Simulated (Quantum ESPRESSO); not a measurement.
## Convergence series on Zr3O (P1, 8 atoms in the cell)

```
CELL_PARAMETERS angstrom
      5.64999     0.00000     0.00000
     -2.82499     4.89304     0.00000
      0.00000     0.00000     5.19391
ATOMIC_POSITIONS crystal
  Zr 0.99049 0.65205 0.49442
  Zr 0.34594 0.00069 0.00133
  Zr 0.34218 0.34908 0.50115
  Zr 0.99457 0.33403 0.99866
  Zr 0.65994 0.99951 0.50494
  Zr 0.65631 0.65630 0.99296
  O  0.67172 0.33080 0.75204
  O  0.33885 0.67754 0.25451
```

Computed with PBEsol, GBRV 1.5 ultrasoft (PBESOL) pseudopotentials (plane waves; Quantum ESPRESSO).

The starting cell comes from a database of computed structures (which also holds hypothetical and non-ambient phases and stackings), without a prior relaxation at this level. Its atoms were displaced at random from the sites of space group no. 182. In the base run, with a pressure of about -4 GPa the cell is away from its equilibrium volume at this level. Without a gap this mesh is coarse (it stands for a supercell whose shortest vector is 16 Å).

Held fixed: occupations = smearing; smearing = cold; degauss = 0.0036749 Ry; potentials = {Zr: zr_pbesol_v1.uspp.F.UPF, O: o_pbesol_v1.2.uspp.F.UPF}; K_POINTS = automatic 3 3 3 0 0 0; conv_thr = 1e-11 Ry; mixing_beta = 0.4. Moved along with it: ecutrho.

ΔF is the free energy per atom less that of the last row (80 Ry).

```
ecutwfc  ΔF (meV/atom)  pressure (GPa)  largest force (eV/Å)  plane waves  iterations
-------  -------------  --------------  --------------------  -----------  ----------
16 Ry           2663.6          -82.85                 0.386         1077          17
20 Ry            807.2          -31.86                 0.551         1472          18
24 Ry            245.9          -14.27                 0.588         1929          18
28 Ry             68.7           -7.51                 0.579         2445          18
32 Ry             17.9           -4.86                 0.573         3000          19
36 Ry              6.1           -3.97                 0.573         3546          17
40 Ry              4.1           -3.77                 0.573         4154          17
46 Ry              3.5           -3.78                 0.572         5121          17
52 Ry              2.3           -3.81                 0.572         6147          17
60 Ry             0.94           -3.79                 0.572         7629          17
70 Ry             0.36           -3.76                 0.572         9597          17
80 Ry             0.00           -3.78                 0.572        11763          18
```

Largest force within 0.01 eV/Å of the last row: from ecutwfc = 28 Ry on; the one before it is off by 0.016 eV/Å. The value it settles on is 0.572 eV/Å at this level of theory and with the other settings as held.
